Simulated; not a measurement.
AlF, singlet, geometry from GFN2-xTB (such geometries of metal compounds can be far from the true shape); HF/6-31G** run with an electronic-structure code.

The input:
Input for the program:
```yaml
crystal:
  periodic: [false, false, false]
  atoms:
    - {symbol: Al, position_ang: [-0.00000000, -0.00000000, -0.67659525]}
    - {symbol: F, position_ang: [0.00000000, 0.00000000, 0.97730424]}
basis:
  gaussian:
    orbitals: 6-31G__.json
hamiltonian:
  xc: hf
```
The basis file holds 6-31G** in the JSON format of the Basis Set Exchange.

Output, abridged:

```
Functional definition: HF
290 factors; integrals over basis functions are off by at most 7.7e-4 eV
mean field evaluation 1: about -9288.4075 eV, gradient 3.0e1 eV
mean field evaluation 2: about -9288.4156 eV, gradient 3.0e1 eV
mean field evaluation 4: about -9290.1631 eV, gradient 1.2e0 eV
mean field evaluation 8: about -9290.1739 eV, gradient 6.7e-4 eV
mean field -9290.17386047 eV, -341.4075922661 hartree, gradient 5.6e-6 eV, S^2 0.000000; 0 other end points of the search recorded, 0 dependent functions left out
reference -9290.17386047 eV, -341.4075922661 hartree; 11, 11 occupied and 23, 23 virtual orbitals, 290 factors
Total energy: -9290.17386047 eV, -341.4075922661 hartree
```
